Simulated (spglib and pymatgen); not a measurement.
## Cs3SbSe3: one structure

Space group P2₁3 (No. 198); a = b = c = 10.7378 Å, α = β = γ = 90.00°

```json
[
 {"atom": "Cs", "site": "4a", "symmetry": ".3.", "x": "0.3148", "y": "0.3148", "z": "0.3148"},
 {"atom": "Cs", "site": "4a", "symmetry": ".3.", "x": "0.5746", "y": "0.5746", "z": "0.5746"},
 {"atom": "Cs", "site": "4a", "symmetry": ".3.", "x": "0.8111", "y": "0.8111", "z": "0.8111"},
 {"atom": "Sb", "site": "4a", "symmetry": ".3.", "x": "0.0256", "y": "0.0256", "z": "0.0256"},
 {"atom": "Se", "site": "12b", "symmetry": "1", "x": "0.0066", "y": "0.7969", "z": "0.0958"}
]
```

Primitive lattice vectors (Å):
```
10.7378   0.0000   0.0000
 0.0000  10.7378   0.0000
 0.0000   0.0000  10.7378
```

Give the reciprocal lattice vectors (with 2π) and the volume of the Brillouin zone.

rows in 1/Å:
```
0.5851  0.0000  0.0000
0.0000  0.5851  0.0000
0.0000  0.0000  0.5851
```

Zone volume 0.2004 Å⁻³.

Reduce the Γ-centred 4×4×4 Monkhorst–Pack mesh by symmetry and time reversal: how many points are left?

11 of 64.

Coordinates from mp-1192816 of the Materials Project (computed, not measured). Worked out with spglib and pymatgen to 0.01 Å.
